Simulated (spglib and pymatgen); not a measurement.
**TiAu in P4/nmm**

Space group P4/nmm, origin choice 1 (No. 129); a = 3.322 Å, b = 3.322 Å, c = 6.103 Å, α = 90.00°, β = 90.00°, γ = 90.00°

```json
[
 {"atom": "Ti", "site": "2c", "symmetry": "4mm", "x": "0.5000", "y": "0.0000", "z": "0.1355"},
 {"atom": "Au", "site": "2c", "symmetry": "4mm", "x": "0.0000", "y": "0.5000", "z": "0.3603"}
]
```

### Question
Describe the stacking of atomic layers parallel to (110) and the surface mesh of an ideal cut.

### Answer
Surface mesh 4.698 Å × 6.103 Å, angle 90.0°, area 28.67 Å². The stacking repeats (up to a lateral shift) every 2.349 Å. Layers (atoms within 0.1 Å grouped), per mesh:

| layer | height (Å) | atoms | gap to next (Å) |
|---|---|---|---|
| 1 | 0.00 | Au2 Ti2 | 2.35 |

Structure: Materials Project mp-998972, relaxed with DFT. (spglib and pymatgen; tolerance 0.01 Å.)
